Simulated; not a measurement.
# Stack of 2H-HfBr2 under 2H-ZrBr2, shifted by a third of the diagonal in a perpendicular field

Wanted: the out-of-plane response of the stack of 2H-HfBr2 under 2H-ZrBr2, shifted by a third of the diagonal. A positive field points along +c.

Program: an electronic-structure code. Level of theory: plane-wave DFT, PBE-D3(BJ), built-in PAW. Results are calculated unless marked as measured.

Report form: the programs' logs are mostly left out.

### Step 1. The starting structure

The cell holds 6 atoms: 4 Br, 1 Hf and 1 Zr. Its edges and angles: a = 3.798 Å, b = 3.798 Å, c = 52.383 Å, α = 90.0°, β = 90.0°, γ = 120.0°. Regions: layer 1: 2H-HfBr2, 3 atoms (2 Br and 1 Hf); layer 2: 2H-ZrBr2, 3 atoms (2 Br and 1 Zr). Vacuum lies along c.

### Step 2. Relaxing the slab

The starting cell is a guess, so the in-plane lattice and the atoms are relaxed first, with the slab cut off from its images along the normal.

input.yaml reads:

```yaml
crystal:
  lattice:
    - [3.7983, 0.0, 0.0]
    - [-1.89915, 3.2894242912, 0.0]
    - [0.0, 0.0, 52.3830781071]
  atoms:
    - { symbol: Br, position: [0.3333333333, 0.6666666667, 0.3980293017] }
    - { symbol: Hf, position: [0.0, 0.0, 0.4337425434] }
    - { symbol: Br, position: [0.3333333333, 0.6666666667, 0.469455785] }
    - { symbol: Br, position: [0.6666666667, 0.3333333333, 0.530544215] }
    - { symbol: Zr, position: [0.3333333333, 0.6666666667, 0.5662574566] }
    - { symbol: Br, position: [0.6666666667, 0.3333333333, 0.6019706983] }
  periodic: [true, true, false]
kpoints:
  mp_grid: { grid: [12, 12, 1] }
hamiltonian:
  xc: pbe
  dispersion: d3bj
scf:
  occupations: { method: fermi_dirac, width: 0.05 }
  convergence: { dr2_threshold: 1.0e-09 }
relax:
  f_tol: 0.004
  max_steps: 90
  cell: {}
output:
  write_potential: true
  write_density: true
  volumetric_format: npy
```

The run is started by

```
$ dft run input.yaml --threads 4 --pin off --max-ram 6144MiB --backend cpu --events-out ev --progress --plain --runs-dir out
```

It took 5.4 min on 4 threads of Intel Xeon at 2.50GHz (Skylake/Cascade Lake), shared host; peak memory 1.2 GiB; 18 min of CPU time.

Step by step:

```
step  energy less that of the first step (eV)  largest force component (eV/Å)  volume (Å³)
   1                                   0.0000                          0.9201       654.49
   2                                  -0.9296                          0.4635       591.30
   3                                  -1.0770                          0.2840       538.21
   4                                  -1.1039                          0.0520       552.48
   5                                  -1.1085                          0.0111       552.05
   6                                  -1.1090                          0.0085       551.94
   7                                  -1.1090                          0.0037       552.07
  8*                                  -1.1064                          0.0035       552.07
```

Relaxation steps marked * repeat the geometry before them on a plane-wave basis chosen anew for their cell, so energy and pressure can jump there.

The run keeps the 6 symmetry operations that it works with, so distortions that break them were not tested.

```
cell as run  before  after  change
      a (Å)   3.798  3.488  -8.2 %
      b (Å)   3.798  3.488  -8.2 %
```

The atoms that moved most (Å, along periodic axes as changes of fractional coordinates times the final cell, across vacuum about the mean position):

```
atom     dx     dy      dz  length
 Br1  0.000  0.000   0.061   0.061
 Br6  0.000  0.000  -0.052   0.052
 Hf2  0.000  0.000   0.030   0.030
 Zr5  0.000  0.000  -0.030   0.030
 Br3  0.000  0.000  -0.005   0.005
```

Final coordinates:

```cif
data_structure
_symmetry_space_group_name_H-M 'P 1'
_symmetry_Int_Tables_number 1
_cell_length_a 3.4885
_cell_length_b 3.4885
_cell_length_c 52.3831
_cell_angle_alpha 90.000
_cell_angle_beta 90.000
_cell_angle_gamma 120.000
_cell_volume 552.07
loop_
_atom_site_label
_atom_site_type_symbol
_atom_site_fract_x
_atom_site_fract_y
_atom_site_fract_z
_atom_site_occupancy
Br1 Br 0.33333 0.66667 0.39919 1
Hf2 Hf 0.00000 0.00000 0.43432 1
Br3 Br 0.33333 0.66667 0.46936 1
Br4 Br 0.66667 0.33333 0.53048 1
Zr5 Zr 0.33333 0.66667 0.56568 1
Br6 Br 0.66667 0.33333 0.60097 1
```

This step gave:

| Quantity | Value |
| --- | --- |
| energy at zero smearing | -31047.0045 eV |

The lattice constant a goes from 3.798 to 3.488 Å.

### Step 3. Single point, field 0, start network

A sawtooth potential applies the field, turning back in the middle of the vacuum. With the dipole correction the typed value is the field outside the slab. The induced dipole is small, so the SCF threshold is tight.

The cell differs from the one that the last finished run ended in (c 52.383 → 28.570 Å).

input.yaml reads:

```yaml
crystal:
  lattice:
    - [3.4884852173, 0.0, 0.0]
    - [-1.7442426086, 3.0211168189, 0.0]
    - [0.0, 0.0, 28.5699516664]
  atoms:
    - { symbol: Br, position: [0.3333333333, 0.6666666667, 0.3150162837] }
    - { symbol: Hf, position: [0.0, 0.0, 0.3794199812] }
    - { symbol: Br, position: [0.3333333333, 0.6666666667, 0.4436618973] }
    - { symbol: Br, position: [0.6666666667, 0.3333333333, 0.5557321772] }
    - { symbol: Zr, position: [0.3333333333, 0.6666666667, 0.6202795273] }
    - { symbol: Br, position: [0.6666666667, 0.3333333333, 0.6849837163] }
kpoints:
  mp_grid: { grid: [12, 12, 1] }
  band_path:
    path: [[0, 0, 0], [0.5, 0, 0], [0.33333333, 0.33333333, 0], [0, 0, 0]]
    npoints: 16
hamiltonian:
  xc: pbe
  dispersion: d3bj
scf:
  occupations: { method: fermi_dirac, width: 0.02585 }
  convergence: { dr2_threshold: 1.0e-10 }
efield:
  axis: 3
  dipole_correction: true
  ramp_position: 0.97
  ramp_width: 0.06
  amplitude: 0
output:
  dos: { projected: true, e_range: [-6, 5] }
  write_potential: true
  write_density: true
  volumetric_format: npy
  elf: true
```

Elapsed: 31 s, on 4 threads; peak memory 0.86 GiB.

This step gave:

* dipole along the normal: 1.46e-4 e·Å
* gap along the path: 0.4944 eV
* smallest direct gap along the path: 1.271 eV
* ionisation energy, upper face: 3.395 eV
* electron affinity, upper face: 2.901 eV
* gap, the smaller of path and mesh: 0.4944 eV

Running mean over a fixed 2.5 Å (it still follows the layers) of the planar mean; the ramp of the sawtooth is left out. Table of electron's electrostatic potential energy less the Fermi level by z:

z (Å), electron's electrostatic potential energy less the Fermi level (eV) and a bar from the least value:
```
        4        3.2 ##############################
        5        3.2 ##############################
        6        3.1 ##############################
        7        2.5 #############################
        8       -2.8 ##################
        9       -6.8 #########
       10      -10.0 ##
       11       -8.5 ######
       12       -9.7 ###
       13       -5.7 ###########
       14       -1.6 ####################
       15       -3.7 ################
       16       -7.4 ########
       17      -11.1 
       18      -10.0 ##
       19       -9.9 ###
       20       -5.3 ############
       21        0.0 #######################
       22        3.0 ##############################
       23        3.1 ##############################
       24        3.2 ##############################
       25        3.2 ##############################
```

The density of states has structure finer than the step of the table below, so its rows give means over 0.2 eV, whole bins alone (the curve runs from -6 to 1.03 eV). Peaks (eV: height): -5.75: 7.11, -5.31: 9.72, -5.09: 16.7, -1.26: 13.4, -1.04: 6.64, 0.78: 5.53, 0.92: 5.11.

Density of states against energy, zero at the Fermi level of the run, which the smearing sets inside the gap; means over each step:

energy (eV), density of states (states/eV a cell) and a bar:
```
     -5.8        5.5 ###############
     -5.6        5.5 ###############
     -5.4        7.3 ####################
     -5.2       10.1 ############################
     -5.0       10.8 ##############################
     -4.8        6.6 ##################
     -4.6        6.4 ##################
     -4.4        7.4 #####################
     -4.2        6.2 #################
     -4.0        1.9 #####
     -3.8        0.2 #
     -3.6        0.0 
     -3.4        0.0 
     -3.2        0.0 
     -3.0        0.0 
     -2.8        0.0 
     -2.6        0.0 
     -2.4        0.0 
     -2.2        0.0 
     -2.0        0.0 
     -1.8        0.0 
     -1.6        1.7 #####
     -1.4        5.0 ##############
     -1.2        5.9 ################
     -1.0        4.5 ############
     -0.8        1.4 ####
     -0.6        0.9 ##
     -0.4        0.4 #
     -0.2        0.0 
      0.0        0.0 
      0.2        0.1 
      0.4        2.5 #######
      0.6        1.5 ####
      0.8        3.4 #########
```

Projected DOS per atom over height of the atomic layer and energy from the Fermi level. Layers: Br Hf Br Br Zr Br from below.

Values in states/eV, 22 rows by 6 columns, each cell a mean:
```
0.20 1.30 0.17 0.13 1.29 0.15
0.01 0.14 0.02 0.16 1.21 0.16
0.01 0.07 0.01 0.07 0.51 0.07
0.00 0.01 0.00 0.00 0.00 0.00
0.02 0.33 0.02 0.00 0.04 0.00
0.04 0.69 0.05 0.02 0.50 0.02
0.19 2.73 0.19 0.05 0.92 0.05
0.11 1.50 0.11 0.19 3.30 0.20
0.00 0.01 0.00 0.05 0.63 0.05
0.00 0.00 0.00 0.00 0.00 0.00
0.00 0.00 0.00 0.00 0.00 0.00
0.00 0.00 0.00 0.00 0.00 0.00
0.00 0.00 0.00 0.00 0.00 0.00
0.00 0.00 0.00 0.00 0.00 0.00
0.00 0.00 0.00 0.00 0.00 0.00
0.30 0.08 0.22 0.26 0.10 0.37
1.35 0.34 1.29 1.51 0.38 1.58
1.53 0.29 1.54 1.51 0.29 1.47
1.69 0.40 1.84 1.98 0.46 1.74
2.17 0.59 2.33 2.18 0.57 2.15
1.33 0.39 1.22 1.21 0.41 1.39
1.19 0.28 0.98 0.90 0.31 1.15
```
Columns: height of the atomic layer (Å) from 9 to 19.6 (not evenly spaced); rows upwards: energy from the Fermi level (eV) from -5.96 to 0.97.

The electronic bands at the labelled points (eV, zero at the Fermi level of the run, which the smearing sets inside the gap):

```
  point  band 30  band 31  band 32  band 33  band 34  band 35  band 36  band 37
      Γ    -3.83    -3.83    -1.33    -0.92     0.66     0.66     1.08     1.08
halfway    -4.25    -4.16    -1.41    -1.19     0.52     0.96     1.29     1.39
      M    -4.41    -4.30    -1.66    -1.51     1.61     1.80     2.07     2.18
halfway    -5.15    -5.11    -1.12    -0.92     1.68     1.75     2.06     2.21
      K    -5.28    -5.22    -0.50    -0.24     1.40     1.54     1.71     2.02
halfway    -4.59    -4.50    -1.28    -1.06     0.32     0.81     1.53     1.80
      Γ    -3.83    -3.83    -1.33    -0.92     0.66     0.66     1.08     1.08
```

Valence density in the ca plane at fractional y = 0.667, with atoms of Br and Zr within 0.2 Å of it. It is the smooth field of the valence electrons, not physical close to the nuclei.

Ten steps, logarithmic in the rise over the least value, from '0' (0.0 e/Å³) to '9' (3.9 e/Å³), each cell a mean:
```
33334554333321112345544333345554310000000000
22334654332221112355554333345554310000000000
44434554344432112345544344344554210000000000
66544334566654211233444677544433210000000000
77754334677775311122336899853322100000000000
45764334674576421112247999963221000000000000
66764334676676311112347999963221100000000000
77654334567765311123335788743332100000000000
55544444455543111234444455444443210000000000
```
Columns run along c (16.0 Å, from fractional 0.31 to 0.87 of the cell), rows up along a (3.5 Å). Atoms in or near the plane, at fractional coordinates: Br at (0.32, 0.33), Br at (0.44, 0.33), Zr at (0.62, 0.33).

Electrostatic potential energy in the ca plane at fractional y = 0.667, with atoms of Br and Zr within 0.2 Å of it. With pseudopotentials it is smooth inside the atoms' cores, unlike the true potential.

Ten even steps from '0' (-70 eV) to '9' (7 eV), each cell a mean:
```
99999999999999999999999888899999999999889999
99999999999999999999999877889999999999889999
99999999999999999999999888899999999999999998
99999999999999999987789999998778999999999876
99999999999999999841138999985103799999999741
99999999999999999720006999982000699999998620
99999999999999999830017999983001699999999730
99999999999999999974368999997436899999999864
99999999999999999998899988899889999999999988
```
Columns run along c (16.0 Å, from fractional 0.07 to 0.63 of the cell; values clipped at the 3rd and 97th percentile), rows up along a (3.5 Å). Atoms in or near the plane, at fractional coordinates: Br at (0.32, 0.33), Br at (0.44, 0.33), Zr at (0.62, 0.33).

ELF in the ca plane at fractional y = 0.667, with atoms of Br and Zr within 0.2 Å of it. It is the smooth field of the valence electrons, not physical close to the nuclei.

Ten even steps from '0' (0.00) to '9' (0.89), each cell a mean:
```
33211321123321003789874222258898742000000000
11101331011100004789874333358998752100000000
66421221256653002688863121147888631000000000
99852112699998300255531366214554310000000000
45884115885599710012214888731211000000000000
00685125840069820000127824961100000000000000
11784115861179720001116856841110000000000000
88973113798899500123312688512332100000000000
88731111478886201467751133126776521000000000
```
Columns run along c (16.0 Å, from fractional 0.31 to 0.87 of the cell), rows up along a (3.5 Å). Atoms in or near the plane, at fractional coordinates: Br at (0.32, 0.33), Br at (0.44, 0.33), Zr at (0.62, 0.33).

The gap is 0.49 eV, with the valence edge 3.40 eV and the conduction edge 2.90 eV under the upper vacuum level. Spin-orbit coupling, left out in this run, matters for the bands of elements this heavy.

### Step 4. Atoms held, field 0.1 V/Å

input.yaml, as its differences from that of step 3:

```diff
@@ -26,7 +26,6 @@
   dipole_correction: true
-  ramp_position: 0.97
-  ramp_width: 0.06
-  amplitude: 0
+  ramp_position: 0.9615
+  ramp_width: 0.077
+  amplitude: 0.1
 output:
-  dos: { projected: true, e_range: [-6, 5] }
   write_potential: true
@@ -34,2 +33 @@
   volumetric_format: npy
-  elf: true
```

Wall time 38 s (4 threads); peak memory 0.78 GiB.

The dipole is 0.0643 e·Å, and the gap 0.611 eV.

### Step 5. Single point, field -0.1 V/Å

input.yaml, as its differences from that of step 4:

```diff
@@ -28,3 +28,3 @@
   ramp_width: 0.077
-  amplitude: 0.1
+  amplitude: -0.1
 output:
```

The job ended after 39 s (4 threads; peak memory 0.77 GiB).

The dipole is -0.0641 e·Å, and the gap 0.371 eV.

### Step 6. Response, atoms held

This step: plane-wave DFT, PBE-D3(BJ), built-in PAW; response to a field along the normal, atoms held.

The dipoles give the slope, and the difference of two potentials shows where the field is screened.

This step gave:

| Property | Result |
| --- | --- |
| equivalent conductor thickness p/(ε₀AE) | 11.02 Å |
| distance between the outer atoms | 10.57 Å |

The dipole of the cell by applied field:

```
applied field (V/Å)  dipole of the cell (e·Å)
            -0.1000                   -0.0641
             0.0000                    1.5e-4
             0.1000                    0.0643
```

Local field over the applied field, running mean. From the potentials at -0.1 and 0.1 V/Å; running mean over 2.8 Å. The local field over applied field by z:

```
z (Å)  local field over applied field
    5                           0.994
    6                           0.959
    7                           0.793
    8                           0.487
    9                           0.214
   10                           0.103
   11                          0.0985
   12                           0.107
   13                           0.236
   14                           0.353
   15                           0.317
   16                           0.166
   17                          0.0971
   18                          0.0999
   19                           0.129
   20                           0.320
   21                           0.633
   22                           0.896
   23                           0.984
   24                           0.998
```

Electrons, planar mean, per unit field. Induced electron density against z:

z (Å), induced electron density (e/Å³ per V/Å) and a bar from the least value:
```
      4.5    0.00001 ###############
      5.0    0.00003 ###############
      5.5    0.00006 ###############
      6.0    0.00016 ################
      6.5    0.00041 #################
      7.0    0.00102 ###################
      7.5    0.00232 #########################
      8.0    0.00354 ##############################
      8.5    0.00198 #######################
      9.0    0.00091 ###################
      9.5   -0.00021 ##############
     10.0   -0.00085 ###########
     10.5    0.00051 #################
     11.0   -0.00016 ##############
     11.5    0.00022 ################
     12.0    0.00062 ##################
     12.5   -0.00057 #############
     13.0   -0.00131 ##########
     13.5   -0.00265 ####
     14.0   -0.00143 #########
     14.5    0.00110 ####################
     15.0    0.00271 ##########################
     15.5    0.00147 #####################
     16.0    0.00067 ##################
     16.5   -0.00041 #############
     17.0   -0.00051 #############
     17.5    0.00015 ################
     18.0   -0.00051 #############
     18.5    0.00080 ##################
     19.0    0.00038 #################
     19.5   -0.00091 ###########
     20.0   -0.00175 ########
     20.5   -0.00357 
     21.0   -0.00254 ####
     21.5   -0.00113 ##########
     22.0   -0.00043 #############
     22.5   -0.00016 ##############
     23.0   -0.00006 ###############
     23.5   -0.00002 ###############
     24.0   -0.00001 ###############
```

The smaller of the gaps on the path and on the k-mesh, counted as 0 under 0.03 eV. The gap by applied field:

```
applied field (V/Å)  gap (eV)
            -0.1000     0.371
             0.0000     0.494
             0.1000     0.611
```

By hand: between -0.1 and 0.1 V/Å the dipole changes by 0.1284 e·Å, a slope of 0.6418 e·Å²/V. A perfect conductor of thickness t has p = ε₀AEt, so t = 180.95 × 0.6418 / 10.539 = 11.02 Å (e/ε₀ = 180.95 V·Å, A in Å²).

The induced dipole is that of a conductor 11.02 Å thick.

### Step 7. Summary of results

* gap without field: 0.494 eV
* ionisation energy, upper face: 3.40 eV
* electron affinity, upper face: 2.90 eV
* equivalent conductor thickness, atoms held: 11.0 Å

The induced dipole equals that of a perfect conductor 11.02 Å thick, while the outer atoms lie 10.57 Å apart; an out-of-plane ε follows only once a thickness t is chosen, by 1 − 1/ε = 11.02 Å / t. The gap goes from 0.49 eV to 0.37 eV at -0.1 V/Å. With the field reversed the gap is 0.61 eV at 0.1 V/Å. Semilocal functionals give gaps that are too small, and excitons are not included. Spin-orbit coupling is left out, which matters for the bands of elements this heavy.

[Logs are printed without paths, hosts, clocks, repeated set-up lines and the standing remarks that a program may print on its own settings, such as how far it seeks lower states.]

[Hosts, paths, dates, database ids (printed as entryN), source tags and the programs' standing remarks are cut or masked in the printed files.]

[Maps of the electrostatic potential energy from the program leave out the sawtooth potential of an applied field or a dipole correction, so their vacuum need not be flat; planar profiles and work functions include it.]

[The density of states shown here was stored with 400 of the rows of the run's finer table, so its peaks can read low, often by over a quarter, or be missed, and its means over a window can be off by a tenth or more.]
